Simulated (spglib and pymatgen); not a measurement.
## LiScGeO$_{4}$: one structure

```cif
data_Ge4Li4O16Sc4
_chemical_formula_sum 'Li4 Sc4 Ge4 O16'
_space_group_name_H-M_alt 'Pnma'
_space_group_IT_number 62
_space_group_name_Hall '-P 2ac 2n'
_cell_length_a 10.77111
_cell_length_b 6.05708
_cell_length_c 5.02411
_cell_angle_alpha 90.000
_cell_angle_beta 90.000
_cell_angle_gamma 90.000
loop_
_atom_site_label
_atom_site_type_symbol
_atom_site_symmetry_multiplicity
_atom_site_Wyckoff_symbol
_atom_site_fract_x
_atom_site_fract_y
_atom_site_fract_z
_atom_site_occupancy
Li1 Li 4 a 0.00000 0.00000 0.00000 1
Sc1 Sc 4 c 0.27184 0.25000 0.00376 1
Ge1 Ge 4 c 0.09007 0.25000 0.44969 1
O1 O 4 c 0.09715 0.25000 0.79637 1
O2 O 4 c 0.44188 0.25000 0.19953 1
O3 O 8 d 0.17312 0.02977 0.28506 1
```

Q: With the formal charges Li +1, Sc +3, Ge +4, O -2, give the electrostatic site potentials and the Ewald energy per formula unit.

A: Ewald energy -244.12 eV per LiScGeO4 (-23554 kJ/mol). Potentials: Li (4a) -15.72 V, Sc (4c) -32.53 V, Ge (4c) -43.07 V, O (4c at 0.097, 0.250, 0.796) 25.10 V, O (4c at 0.442, 0.250, 0.200) 25.19 V, O (8d) 25.52 V (zero of potential: the cell average). This is the point-charge term alone, without repulsion, polarisation or covalency.

Coordinates from mp-504948 of the Materials Project (computed, not measured). Worked out with spglib and pymatgen to 0.01 Å.
